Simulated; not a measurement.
# Random alloy of the zinc-blende GaP-GaAs line, x = 0.125 (64 atoms), relaxed: mesh and functional compared

Which bonds does the relaxation leave, and how do the Kohn-Sham gap, forces and pressure change with k-mesh and functional?

Calculated with an electronic-structure code: Kohn-Sham DFT, PBE, PAW (set soft_2), plane waves; cutoff 420 eV, Γ point, fermi-dirac smearing of 0.025 eV.

**The cell**

The cell holds 64 atoms: 32 Ga, 28 P and 4 As. Cell: a = 11.080 Å, b = 11.080 Å, c = 11.080 Å, α = 90.0°, β = 90.0°, γ = 90.0°. It derives from GaP (zinc-blende GaP-GaAs) and GaAs, repeated 2×2×2. Zinc-blende GaP-GaAs: 64 atoms, 4 of 32 P sites given to As at random, cell and internal coordinates interpolated linearly between the end members (Vegard's rule); not relaxed, displaced by a Gaussian of 0.02 Å. Lattice constants are starting values near those of PBE.

Cell and atoms were relaxed with PBE. The walk converged after 3 steps by the program's count, with a largest force component of 0.0125 eV/Å; it began at an r.m.s. force component of 0.31 eV/Å. The edges went from 11.080, 11.080, 11.080 to 11.086, 11.086, 11.086 Å, and the volume from 21.254 to 21.289 Å³ an atom (+0.2 %).

The input of the reference single point:

```yaml
crystal:
  lattice:
    - [11.08558, 0.00077, -0.00033]
    - [0.00077, 11.08622, 0.00045]
    - [-0.00033, 0.00045, 11.08643]
  atoms:
    - { symbol: Ga, position: [0.00022, 0.99978, 0.00075] }
    - { symbol: P, position: [0.12516, 0.12509, 0.12514] }
    - { symbol: Ga, position: [0.00018, 0.24961, 0.25039] }
    - { symbol: P, position: [0.12503, 0.37412, 0.37403] }
    [... 58 atom lines left out ...]
    - { symbol: Ga, position: [0.75075, 0.75078, 0.49914] }
    - { symbol: P, position: [0.87516, 0.87538, 0.62501] }
kpoints:
  mp_grid: { grid: [1, 1, 1] }
hamiltonian:
  xc: pbe
scf:
  occupations: { method: fermi_dirac, width: 0.025 }
output:
  forces: true
  stress: true
  populations: true
  dos:
    method: { smearing: { sigma: 0.08 } }
    de: 0.05
    projected: { site_lists: { As: [As], Ga: [Ga], P: [P] } }
  eigenvalues: true
  write_density: true
  write_potential: true
  volumetric_format: npy
```

**Bonds after relaxation**

Bonds by pair of elements; cutoffs follow the first minimum of g(r), held within bounds set by covalent radii, and pairs that aren't listed don't count as bonded:

```tsv
pair A-B	cutoff (Å)	bonds	mean length (Å)	spread (Å)	shortest (Å)	B about A	A about B
Ga-P	2.83	112	2.39	0.005	2.38	3.5	4
Ga-As	2.88	16	2.46	0.004	2.45	0.5	4
```

How many atoms have how many bonded neighbours:

```tsv
element	mean	4
As	4	4
Ga	4	32
P	4	28
```

**Levels of theory**

Single points at the relaxed geometry:

| functional | k-mesh | Kohn-Sham gap (eV) | pressure (GPa) | r.m.s. force component (eV/Å) | SCF cycles | time |
| --- | --- | --- | --- | --- | --- | --- |
| PBE | 1×1×1 | 1.328 | 0.00 | 0.004 | 8 | 27 s |
| PBE | 2×2×2 | 1.341 | -0.34 | 0.009 | 8 | 4.7 min |
| HSE06 | 1×1×1 | 2.263 | -1.90 | 0.010 | 22 | 7.4 min |
| r2SCAN | 1×1×1 | 1.785 | -2.47 | 0.011 | 9 | 66 s |
| PBEsol | 1×1×1 | 1.247 | -2.87 | 0.006 | 8 | 26 s |

The gap is that between the highest filled and lowest empty Kohn-Sham level on the run's k-points. Cutoffs: 420 eV for PBE, HSE06 and PBEsol; 500 eV for r2SCAN. Times come from shared hosts and are rough.

**Findings**

The Kohn-Sham gap is 1.33 eV with PBE on the 1×1×1 mesh and 1.34 eV on 2×2×2. On the 1×1×1 mesh HSE06 changes the gap by +0.94 eV against PBE. Carrying that shift over to the 2×2×2 mesh gives 1.34 + 0.94 = 2.28 eV, an estimate that takes the shift to be alike at all k-points. On the reference's mesh the gap changes with r2SCAN by +0.46 eV and PBEsol by -0.08 eV. Against the reference the pressure changes with HSE06 by -1.9 GPa, r2SCAN by -2.5 GPa and PBEsol by -2.9 GPa; a negative change means a smaller volume than PBE would take. The denser mesh moves the energy by -77.2 meV/atom and the pressure by -0.33 GPa, so the reference mesh, on which the relaxation ran, isn't converged.

Limits: All single points share the geometry relaxed with PBE. One random arrangement of the atoms on their sites. In some runs the program notes that it cut back its work space to fit the memory limit, the exchange threshold is loose for the stress and the SCF threshold is loose for the stress. Spin–orbit coupling is left out; it splits the top valence bands of compounds with Ge, As, Se, Sb or Te and narrows their gaps.

Wall times in the study that this comes from, which may hold more runs than are used here (Ga8AsP7, 64 atoms), all on 4 threads of Arm Neoverse V1, shared host:

| run | level | k-mesh | cutoff | wall time |
| --- | --- | --- | --- | --- |
| SCF | PBE | 1×1×1 | 420 eV | 14 s |
| cell relaxation | PBE | 1×1×1 | 420 eV | 60 s |
| SCF and DOS | PBE | 1×1×1 | 420 eV | 27 s |
| SCF and DOS | PBE | 2×2×2 | 420 eV | 4.7 min |
| SCF and DOS | HSE06 | 1×1×1 | 420 eV | 7.4 min |
| SCF and DOS | r2SCAN | 1×1×1 | 500 eV | 66 s |
| SCF and DOS | PBEsol | 1×1×1 | 420 eV | 26 s |

[Logs are printed without paths, hosts, clocks, repeated set-up lines and the standing remarks that a program may print on its own settings, such as how far it seeks lower states.]

[Hosts, paths, dates, database ids (printed as entryN), source tags and the programs' standing remarks are cut or masked in the printed files.]
